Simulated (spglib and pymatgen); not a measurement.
```yaml
crystal:
  lattice:
    - [5.05431, -2.05358, 0.00000]
    - [5.05431, 2.05358, 0.00000]
    - [-4.53309, 0.00000, 8.82301]
  atoms:
    - { symbol: Lu, position: [0.18889, 0.18889, 0.11685] }
    - { symbol: Lu, position: [0.81111, 0.81111, 0.88315] }
    - { symbol: Lu, position: [0.00759, 0.00759, 0.33365] }
    - { symbol: Lu, position: [0.99241, 0.99241, 0.66635] }
    - { symbol: Co, position: [0.27329, 0.27329, 0.65812] }
    - { symbol: Co, position: [0.72671, 0.72671, 0.34188] }
    - { symbol: Ge, position: [0.48369, 0.48369, 0.12134] }
    - { symbol: Ge, position: [0.51631, 0.51631, 0.87866] }
    - { symbol: Ge, position: [0.34430, 0.34430, 0.43927] }
    - { symbol: Ge, position: [0.65570, 0.65570, 0.56073] }
```

### Question
Give it as an XYZ file.

### Answer

```xyz
10
Lattice="5.0543 -2.0536 0.0000 5.0543 2.0536 0.0000 -4.5331 0.0000 8.8230" Properties=species:S:1:pos:R:3 pbc="T T T"
Lu     1.3797     0.0000     1.0310
Lu     4.1958     0.0000     7.7920
Lu    -1.4357     0.0000     2.9438
Lu     7.0113     0.0000     5.8792
Co    -0.2207     0.0000     5.8066
Co     5.7963     0.0000     3.0164
Ge     4.3394     0.0000     1.0706
Ge     1.2361     0.0000     7.7524
Ge     1.4891     0.0000     3.8757
Ge     4.0864     0.0000     4.9473
```

Structure: Materials Project mp-1091386, relaxed with DFT. Worked out with spglib and pymatgen to 0.01 Å.
